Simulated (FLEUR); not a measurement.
# Magnetic state of AlNi3 from several starts, part 2 of 2

Aim: find out whether AlNi3 carries moments, and which collinear order costs least.

FLEUR MaX-R8.1; PBE; all-electron FLAPW, Dirac cores, scalar-relativistic bands.

So far. Step 4 (Run 3 (antiferro q=(0,0,1/2) +-+-+-)): It lies 3.20 meV a seeded atom over the first start. Step 5 (Run 4 (ferri ++-)): It lies level with the first start, and its largest moment is 0.253 μB against 0.253 μB.

**6. Run 5 (antiferro q=(0,1/2,1/2) +-+-+-)**

This order needs a doubled cell of 8 atoms. The mesh is halved along the doubled vector, so that both cells sample the same points. The k list default-1 (kpts.xml, not shown) is a Γ-centred 10×5×10 mesh.

Input file inp.xml:

```
<?xml version="1.0" encoding="UTF-8" standalone="no"?>
<fleurInput fleurInputVersion="0.39">
   <comment>
      AlNi3
   </comment>
   <calculationSetup>
      <cutoffs Kmax="4.14" Gmax="12.4" GmaxXC="12.4" numbands="0"/>
      <scfLoop itmax="90" minDistance="0.00002" maxIterBroyd="15" imix="Anderson" alpha="0.05" precondParam="0.0" spinf="2.0" sdNocoIR="T"/>
      <coreElectrons ctail="T" frcor="F" kcrel="0" coretail_lmax="0"/>
      <xcFunctional name="pbe" relativisticCorrections="F"/>
      <magnetism jspins="2"/>
      <soc l_soc="F" theta="0.0" phi="0.0" spav="F"/>
      <expertModes spex="0" secvar="F"/>
      <geometryOptimization l_f="F" forcealpha="1.0" forcemix="BFGS" epsdisp="0.00001" epsforce="0.00001"/>
      <ldaU l_linMix="F" mixParam="0.05" spinf="1.0"/>
   </calculationSetup>
   <cell>
      <bzIntegration valenceElectrons="114.0" mode="hist" fermiSmearingEnergy="0.00183747">
         <kPointListSelection listName="default-1"/>
         <xi:include xmlns:xi="http://www.w3.org/2001/XInclude" href="kpts.xml"> </xi:include>
      </bzIntegration>
      <xi:include xmlns:xi="http://www.w3.org/2001/XInclude" href="sym.xml"> </xi:include>
      <bulkLattice scale="1.0">
         <bravaisMatrix>
            <row-1>    6.6576085554405022     0.0000000000000000     0.0000000000000000</row-1>
            <row-2>    0.0000000000000000    13.3152171108810045     0.0000000000000000</row-2>
            <row-3>    0.0000000000000000     6.6576085554405022     6.6576085554405022</row-3>
         </bravaisMatrix>
      </bulkLattice>
   </cell>
   <atomSpecies>
      <species name="Aluminum (Al)" element="Al" atomicNumber="13">
         <mtSphere radius="1.81" gridPoints="599" logIncrement="0.019"/>
         <atomicCutoffs lmax="8" lnonsphr="6"/>
         <electronConfig flipSpins="F">
            <coreConfig>(1s1/2) (2s1/2) (2p1/2) (2p3/2)</coreConfig>
            <valenceConfig>(3s1/2) (3p1/2) (3p3/2)</valenceConfig>
            <stateOccupation state="(3p1/2)" spinUp="0.166667" spinDown="0.166667"/>
            <stateOccupation state="(3p3/2)" spinUp="0.333333" spinDown="0.333333"/>
         </electronConfig>
         <energyParameters s="3" p="3" d="3" f="4"/>
      </species>
      <species name="Nickel (Ni1.001" element="Ni" atomicNumber="28">
         <mtSphere radius="2.29" gridPoints="757" logIncrement="0.016"/>
         <atomicCutoffs lmax="8" lnonsphr="6"/>
         <electronConfig flipSpins="F">
            <coreConfig>(1s1/2) (2s1/2) (2p1/2) (2p3/2)</coreConfig>
            <valenceConfig>(3s1/2) (3p1/2) (3p3/2) (4s1/2) (3d3/2) (3d5/2)</valenceConfig>
            <stateOccupation state="(3d3/2)" spinUp="1.6" spinDown="1.6"/>
            <stateOccupation state="(3d5/2)" spinUp="2.9005" spinDown="1.8995"/>
         </electronConfig>
         <energyParameters s="4" p="4" d="3" f="4"/>
         <lo type="SCLO" l="0" n="3" eDeriv="0"/>
         <lo type="SCLO" l="1" n="3" eDeriv="0"/>
      </species>
      <species name="Nickel (Ni-1.001" element="Ni" atomicNumber="28">
         <mtSphere radius="2.29" gridPoints="757" logIncrement="0.016"/>
         <atomicCutoffs lmax="8" lnonsphr="6"/>
         <electronConfig flipSpins="F">
            <coreConfig>(1s1/2) (2s1/2) (2p1/2) (2p3/2)</coreConfig>
            <valenceConfig>(3s1/2) (3p1/2) (3p3/2) (4s1/2) (3d3/2) (3d5/2)</valenceConfig>
            <stateOccupation state="(3d3/2)" spinUp="1.6" spinDown="1.6"/>
            <stateOccupation state="(3d5/2)" spinUp="1.8995" spinDown="2.9005"/>
         </electronConfig>
         <energyParameters s="4" p="4" d="3" f="4"/>
         <lo type="SCLO" l="0" n="3" eDeriv="0"/>
         <lo type="SCLO" l="1" n="3" eDeriv="0"/>
      </species>
   </atomSpecies>
   <atomGroups>
      <atomGroup species="Aluminum (Al)">
         <relPos label="                   1">.0000000000 .0000000000 .0000000000</relPos>
         <force calculate="T" relaxXYZ="TTT"/>
      </atomGroup>
      <atomGroup species="Aluminum (Al)">
         <relPos label="                   2">.0000000000 1.000/2.000 .0000000000</relPos>
         <force calculate="T" relaxXYZ="TTT"/>
      </atomGroup>
      <atomGroup species="Nickel (Ni1.001">
         <relPos label="                   3">.0000000000 .0000000000 1.000/2.000</relPos>
         <force calculate="T" relaxXYZ="TTT"/>
      </atomGroup>
      <atomGroup species="Nickel (Ni-1.001">
         <relPos label="                   4">.0000000000 1.000/2.000 1.000/2.000</relPos>
         <force calculate="T" relaxXYZ="TTT"/>
      </atomGroup>
      <atomGroup species="Nickel (Ni1.001">
         <relPos label="                   5">1.000/2.000 -1.000/4.000 1.000/2.000</relPos>
         <force calculate="T" relaxXYZ="TTT"/>
      </atomGroup>
      <atomGroup species="Nickel (Ni-1.001">
         <relPos label="                   6">1.000/2.000 1.000/4.000 1.000/2.000</relPos>
         <force calculate="T" relaxXYZ="TTT"/>
      </atomGroup>
      <atomGroup species="Nickel (Ni1.001">
         <relPos label="                   7">1.000/2.000 1.000/4.000 .0000000000</relPos>
         <force calculate="T" relaxXYZ="TTT"/>
      </atomGroup>
      <atomGroup species="Nickel (Ni-1.001">
         <relPos label="                   8">1.000/2.000 -1.000/4.000 .0000000000</relPos>
         <force calculate="T" relaxXYZ="TTT"/>
      </atomGroup>
   </atomGroups>
   <output dos="F" band="F" slice="F">
      <bandDOS minEnergy="-.5*Htr" maxEnergy="0.5*Htr" sigma="0.015" storeEVData="T"/>
      <plotting iplot="0" polar="F">
         <plot TwoD="T" vec1="  1.0  0.0  0.0" vec2="  0.0  1.0  0.0" vec3="  0.0  0.0  1.0" zero="  0.0  0.0  0.0" file="plot"/>
      </plotting>
      <moessbauerParams electricFieldGradient="F" isomerShift="F" coreHyperfine="F" valenceHyperfine="F"/>
   </output>
</fleurInput>
```

Input file crystal.txt:

```
AlNi3
&input film=F cartesian=F /
3.52305472670  0.00000000000  0.00000000000
0.00000000000  7.04610945340  0.00000000000
0.00000000000  3.52305472670  3.52305472670
1.8897261246
1.0 1.0 1.0

8
13 0.00000000000  0.00000000000  0.00000000000
13 0.00000000000  0.50000000000  0.00000000000
28 0.00000000000  0.00000000000  0.50000000000 : 1.001
28 0.00000000000  0.50000000000  0.50000000000 : -1.001
28 0.50000000000  0.75000000000  0.50000000000 : 1.001
28 0.50000000000  0.25000000000  0.50000000000 : -1.001
28 0.50000000000  0.25000000000  0.00000000000 : 1.001
28 0.50000000000  0.75000000000  0.00000000000 : -1.001

&kpt div1=10 div2=5 div3=10 gamma=T /
```

On the command line:

```console
OMP_NUM_THREADS=1 inpgen -f crystal.txt > inpgen.log  # inp.xml is then edited as shown
OMP_NUM_THREADS=1 mpirun -n 4 fleur_MPI > fleur.log
```

The job ended after 15 min (4 MPI ranks of AMD EPYC 9R14 (Zen 4), shared host; peak memory 1.1 GiB).

Numbers from this step:

```yaml
free_energy: -261522.3528 eV
program_s_band_gap_on_this_mesh_in_a_metal_only_a_level_spacing: 1.60e-7 eV
final_state: non-magnetic
```

It lies 3.20 meV a seeded atom over the first start.

**7. Order 6, typed as antiferro q=(0,0,1/2) +--++-**

This order needs a doubled cell of 8 atoms. The mesh is halved along the doubled vector, so that both cells sample the same points. The k list default-1 (kpts.xml, not shown) is a Γ-centred 10×10×5 mesh.

Edit inp.xml of step 6 so:

```diff
@@ -25,4 +25,4 @@
             <row-1>    6.6576085554405022     0.0000000000000000     0.0000000000000000</row-1>
-            <row-2>    0.0000000000000000    13.3152171108810045     0.0000000000000000</row-2>
-            <row-3>    0.0000000000000000     6.6576085554405022     6.6576085554405022</row-3>
+            <row-2>    0.0000000000000000     6.6576085554405022     0.0000000000000000</row-2>
+            <row-3>    0.0000000000000000     0.0000000000000000    13.3152171108810045</row-3>
          </bravaisMatrix>
@@ -75,3 +75,3 @@
       <atomGroup species="Aluminum (Al)">
-         <relPos label="                   2">.0000000000 1.000/2.000 .0000000000</relPos>
+         <relPos label="                   2">.0000000000 .0000000000 1.000/2.000</relPos>
          <force calculate="T" relaxXYZ="TTT"/>
@@ -79,3 +79,4 @@
       <atomGroup species="Nickel (Ni1.001">
-         <relPos label="                   3">.0000000000 .0000000000 1.000/2.000</relPos>
+         <relPos label="                   3">.0000000000 1.000/2.000 1.000/4.000</relPos>
+         <relPos label="                   6">1.000/2.000 .0000000000 -1.000/4.000</relPos>
          <force calculate="T" relaxXYZ="TTT"/>
@@ -83,3 +84,4 @@
       <atomGroup species="Nickel (Ni-1.001">
-         <relPos label="                   4">.0000000000 1.000/2.000 1.000/2.000</relPos>
+         <relPos label="                   4">.0000000000 1.000/2.000 -1.000/4.000</relPos>
+         <relPos label="                   5">1.000/2.000 .0000000000 1.000/4.000</relPos>
          <force calculate="T" relaxXYZ="TTT"/>
@@ -87,3 +89,3 @@
       <atomGroup species="Nickel (Ni1.001">
-         <relPos label="                   5">1.000/2.000 -1.000/4.000 1.000/2.000</relPos>
+         <relPos label="                   7">1.000/2.000 1.000/2.000 .0000000000</relPos>
          <force calculate="T" relaxXYZ="TTT"/>
@@ -91,11 +93,3 @@
       <atomGroup species="Nickel (Ni-1.001">
-         <relPos label="                   6">1.000/2.000 1.000/4.000 1.000/2.000</relPos>
-         <force calculate="T" relaxXYZ="TTT"/>
-      </atomGroup>
-      <atomGroup species="Nickel (Ni1.001">
-         <relPos label="                   7">1.000/2.000 1.000/4.000 .0000000000</relPos>
-         <force calculate="T" relaxXYZ="TTT"/>
-      </atomGroup>
-      <atomGroup species="Nickel (Ni-1.001">
-         <relPos label="                   8">1.000/2.000 -1.000/4.000 .0000000000</relPos>
+         <relPos label="                   8">1.000/2.000 1.000/2.000 1.000/2.000</relPos>
          <force calculate="T" relaxXYZ="TTT"/>
```

Input file crystal.txt:

```
AlNi3
&input film=F cartesian=F /
3.52305472670  0.00000000000  0.00000000000
0.00000000000  3.52305472670  0.00000000000
0.00000000000  0.00000000000  7.04610945340
1.8897261246
1.0 1.0 1.0

8
13 0.00000000000  0.00000000000  0.00000000000
13 0.00000000000  0.00000000000  0.50000000000
28 0.00000000000  0.50000000000  0.25000000000 : 1.001
28 0.00000000000  0.50000000000  0.75000000000 : -1.001
28 0.50000000000  0.00000000000  0.25000000000 : -1.001
28 0.50000000000  0.00000000000  0.75000000000 : 1.001
28 0.50000000000  0.50000000000  0.00000000000 : 1.001
28 0.50000000000  0.50000000000  0.50000000000 : -1.001

&kpt div1=10 div2=10 div3=5 gamma=T /
```

Run time: 6.5 min. Hardware: 4 MPI ranks; peak memory 0.6 GiB.

Read from the output:

```yaml
free_energy: -261522.3528 eV
program_s_band_gap_on_this_mesh_in_a_metal_only_a_level_spacing: 6.70e-9 eV
final_state: non-magnetic
```

It lies 3.20 meV a seeded atom over the first start.

**8. Order 7, typed as no spin polarisation**

A spinless run gives the zero against which the gain from the moments is read.

The k list default-1 (kpts.xml, not shown) is a Γ-centred 10×10×10 mesh.

Input file inp.xml:

```
<?xml version="1.0" encoding="UTF-8" standalone="no"?>
<fleurInput fleurInputVersion="0.39">
   <comment>
      AlNi3
   </comment>
   <calculationSetup>
      <cutoffs Kmax="4.14" Gmax="12.4" GmaxXC="12.4" numbands="0"/>
      <scfLoop itmax="90" minDistance="0.00002" maxIterBroyd="15" imix="Anderson" alpha="0.05" precondParam="0.0" spinf="2.0" sdNocoIR="T"/>
      <coreElectrons ctail="T" frcor="F" kcrel="0" coretail_lmax="0"/>
      <xcFunctional name="pbe" relativisticCorrections="F"/>
      <magnetism jspins="1"/>
      <soc l_soc="F" theta="0.0" phi="0.0" spav="F"/>
      <expertModes spex="0" secvar="F"/>
      <geometryOptimization l_f="F" forcealpha="1.0" forcemix="BFGS" epsdisp="0.00001" epsforce="0.00001"/>
      <ldaU l_linMix="F" mixParam="0.05" spinf="1.0"/>
   </calculationSetup>
   <cell>
      <bzIntegration valenceElectrons="57.0" mode="hist" fermiSmearingEnergy="0.00183747">
         <kPointListSelection listName="default-1"/>
         <xi:include xmlns:xi="http://www.w3.org/2001/XInclude" href="kpts.xml"> </xi:include>
      </bzIntegration>
      <xi:include xmlns:xi="http://www.w3.org/2001/XInclude" href="sym.xml"> </xi:include>
      <bulkLattice scale="1.0">
         <bravaisMatrix>
            <row-1>    6.6576085554405022     0.0000000000000000     0.0000000000000000</row-1>
            <row-2>    0.0000000000000000     6.6576085554405022     0.0000000000000000</row-2>
            <row-3>    0.0000000000000000     0.0000000000000000     6.6576085554405022</row-3>
         </bravaisMatrix>
      </bulkLattice>
   </cell>
   <atomSpecies>
      <species name="Aluminum (Al)" element="Al" atomicNumber="13">
         <mtSphere radius="1.81" gridPoints="599" logIncrement="0.019"/>
         <atomicCutoffs lmax="8" lnonsphr="6"/>
         <electronConfig flipSpins="F">
            <coreConfig>(1s1/2) (2s1/2) (2p1/2) (2p3/2)</coreConfig>
            <valenceConfig>(3s1/2) (3p1/2) (3p3/2)</valenceConfig>
            <stateOccupation state="(3p1/2)" spinUp="0.166667" spinDown="0.166667"/>
            <stateOccupation state="(3p3/2)" spinUp="0.333333" spinDown="0.333333"/>
         </electronConfig>
         <energyParameters s="3" p="3" d="3" f="4"/>
      </species>
      <species name="Nickel (Ni)" element="Ni" atomicNumber="28">
         <mtSphere radius="2.29" gridPoints="757" logIncrement="0.016"/>
         <atomicCutoffs lmax="8" lnonsphr="6"/>
         <electronConfig flipSpins="F">
            <coreConfig>(1s1/2) (2s1/2) (2p1/2) (2p3/2)</coreConfig>
            <valenceConfig>(3s1/2) (3p1/2) (3p3/2) (4s1/2) (3d3/2) (3d5/2)</valenceConfig>
            <stateOccupation state="(3d3/2)" spinUp="1.600000" spinDown="1.600000"/>
            <stateOccupation state="(3d5/2)" spinUp="2.400000" spinDown="2.400000"/>
         </electronConfig>
         <energyParameters s="4" p="4" d="3" f="4"/>
         <lo type="SCLO" l="0" n="3" eDeriv="0"/>
         <lo type="SCLO" l="1" n="3" eDeriv="0"/>
      </species>
   </atomSpecies>
   <atomGroups>
      <atomGroup species="Aluminum (Al)">
         <relPos label="                   1">.0000000000 .0000000000 .0000000000</relPos>
         <force calculate="T" relaxXYZ="TTT"/>
      </atomGroup>
      <atomGroup species="Nickel (Ni)">
         <relPos label="                   2">.0000000000 1.000/2.000 1.000/2.000</relPos>
         <relPos label="                   3">1.000/2.000 .0000000000 1.000/2.000</relPos>
         <relPos label="                   4">1.000/2.000 1.000/2.000 .0000000000</relPos>
         <force calculate="T" relaxXYZ="TTT"/>
      </atomGroup>
   </atomGroups>
   <output dos="F" band="F" slice="F">
      <bandDOS minEnergy="-.5*Htr" maxEnergy="0.5*Htr" sigma="0.015" storeEVData="T"/>
      <plotting iplot="0" polar="F">
         <plot TwoD="T" vec1="  1.0  0.0  0.0" vec2="  0.0  1.0  0.0" vec3="  0.0  0.0  1.0" zero="  0.0  0.0  0.0" file="plot"/>
      </plotting>
      <moessbauerParams electricFieldGradient="F" isomerShift="F" coreHyperfine="F" valenceHyperfine="F"/>
   </output>
</fleurInput>
```

Input file crystal.txt:

```
AlNi3
&input film=F cartesian=F /
3.52305472670  0.00000000000  0.00000000000
0.00000000000  3.52305472670  0.00000000000
0.00000000000  0.00000000000  3.52305472670
1.8897261246
1.0 1.0 1.0

4
13 0.00000000000  0.00000000000  0.00000000000
28 0.00000000000  0.50000000000  0.50000000000
28 0.50000000000  0.00000000000  0.50000000000
28 0.50000000000  0.50000000000  0.00000000000

&kpt div1=10 div2=10 div3=10 gamma=T /
```

Run time: 12 s. Hardware: 4 MPI ranks; peak memory 0.23 GiB; 48 s of CPU time.

Read from the output:

```yaml
free_energy: -130761.1764 eV
program_s_band_gap_on_this_mesh_in_a_metal_only_a_level_spacing: 0.007205 eV
final_state: non-magnetic (no spin polarisation)
```

It lies 3.20 meV a seeded atom over the first start.

**9. Energies of the orders**

Free energies are divided by the number of seeded atoms, so that cells of unlike size compare. Wavevectors q in the names are fractions of the primitive cell's reciprocal vectors.

Orders:

```csv
start,final state,typed order kept,energy over the lowest (meV a seeded atom),largest sphere moment (μB),net moment (μB a primitive cell),mesh matched,CPU time (s)
ferro +++,ferromagnetic,yes,1.39e-4,0.2528,0.6909,yes,138.4
"antiferro q=(1/2,1/2,1/2) +-+-+-",non-magnetic,no,3.203,0,0,yes,2225
"antiferro q=(0,0,1/2) +-+-+-",non-magnetic,no,3.202,0,0,yes,1717
ferri ++-,ferromagnetic,no,0,0.2528,0.6909,yes,369
"antiferro q=(0,1/2,1/2) +-+-+-",non-magnetic,no,3.202,0,0,yes,3686
"antiferro q=(0,0,1/2) +--++-",non-magnetic,no,3.202,0,0,yes,1554
no spin polarisation,non-magnetic,-,3.201,0,0,yes,48.03
```

**10. Summary of results**

```yaml
lowest_state_found: ferromagnetic (typed ferri ++-)
largest_site_spin_moment: 0.253 μB
next_finished_state: non-magnetic, 3.20 meV a seeded atom higher
energy_gained_by_spin_polarisation: 3.20 meV a seeded atom
```

In words: The lowest state found is ferromagnetic, reached from the start ferri ++-, with moments up to 0.253 μB. Spin polarisation gains little, as in a weak itinerant magnet. 5 starts left the typed pattern (a sign turned, or a seeded moment died or shrank under 0.15 μB), so such an energy belongs to the state reached, not the one typed. Only 7 starts were tried; other patterns of signs, canted and longer-period orders were not. Core electrons leak out of the spheres (0.029 e), which costs some accuracy.

[Logs and program files are shortened in this print: banners, set-up blocks, solver, clock and traceback lines can be left out without a mark of their own.]

[Logs are printed without paths, hosts, clocks, repeated set-up lines and the standing remarks that a program may print on its own settings, such as how far it seeks lower states.]

[Hosts, paths, dates, database ids (printed as entryN), source tags and the programs' standing remarks are cut or masked in the printed files.]

[Where a cell is said to come from a database of computed structures, the database is the Materials Project.]
